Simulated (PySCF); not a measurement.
Gas-phase reaction: Ga(OH)3 → GaOH + H2O2

Energies from PySCF (xtb for GFN2), thermal terms from the rigid-rotor harmonic-oscillator model, ideal gas at 1 bar. S°(298 K) at PBE0/def2-TZVP differs from the NASA 1993 table for H2O2 (-8 J/mol/K); whether the harmonic model or the table's entry is off was not settled. † marks an energy on the PBE0/def2-TZVP geometry and frequencies; other levels use their own. 6-31G* has spherical d functions here. All species are closed-shell singlets. B3LYP is the form with VWN-RPA correlation. Ga: all electrons, no relativistic terms. No R ln 2 is added for the mirror-image form of H2O2. Ga(OH)3, GaOH: computed as isolated molecules; such fragments, hydroxides, amides, oligomers or adducts are transient or little studied in the gas. The harmonic model lacks anharmonicity and excited electronic states, which grow with temperature; levels with a mode under 35 cm⁻¹ are left out. Internal rotation in H2O2 is treated as a harmonic vibration of one conformer, which makes the entropy rough. Warning, point group unlike the PBE0 one: GaOH, H2O2 (GFN2-xTB).

ΔH° and ΔS° at 298 K: B3LYP/6-31G* 387 kJ, 157 J/K; GFN2-xTB 310 kJ, 138 J/K; PBE0/def2-TZVP 437 kJ, 158 J/K; r2SCAN/def2-TZVP† 457 kJ, 158 J/K; ωB97M-V/def2-TZVP† 438 kJ, 158 J/K.

With the heat capacities included, give log10 K (1 bar) at 500, 800, 1000, 2000, 2500 K from B3LYP/6-31G*, GFN2-xTB, PBE0/def2-TZVP, r2SCAN/def2-TZVP†, ωB97M-V/def2-TZVP†.


```
T (K)  B3LYP/6-31G*  GFN2-xTB  PBE0/def2-TZVP  r2SCAN/def2-TZVP†  ωB97M-V/def2-TZVP†
-----  ------------  --------  --------------  -----------------  ------------------
500           -32.3     -25.3           -37.5              -39.6               -37.6
800           -17.4     -13.4           -20.6              -21.9               -20.6
1000          -12.4      -9.5           -15.0              -16.0               -15.0
2000           -2.8      -1.8            -4.1               -4.6                -4.1
2500           -0.9      -0.4            -2.0               -2.4                -2.0
```
